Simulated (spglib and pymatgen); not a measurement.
Space group P4₂/mnm (No. 136); a = 7.0401 Å, b = 7.0401 Å, c = 3.7616 Å, α = 90.00°, β = 90.00°, γ = 90.00°

```tsv
atom	site	symmetry	x	y	z
Tm	2a	m.mm	0.0000	0.0000	0.0000
Fe	8i	m..	0.1472	0.5862	0.0000
Si	4f	m.2m	0.7192	0.7192	0.0000
```

### Question
How many optical modes are there at Γ, of which symmetry, and which show in IR and Raman spectra?

### Answer
Point group 4/mmm, 14 atoms in the primitive cell, 42 modes. Γ = 3A1g + 3A2g + 3B1g + 3B2g + 3Eg + A1u + 3A2u + 3B1u + B2u + 8Eu. Acoustic: A2u + Eu. IR active: 2A2u + 7Eu. Raman active: 3A1g + 3B1g + 3B2g + 3Eg. Silent: 3A2g + A1u + 3B1u + B2u. (Labels as in phonopy's character tables, standard setting.)

The structure is the DFT-relaxed one (GGA, GGA+U or r2SCAN) of Materials Project entry mp-1104799. By spglib and pymatgen, symprec 0.01 Å.
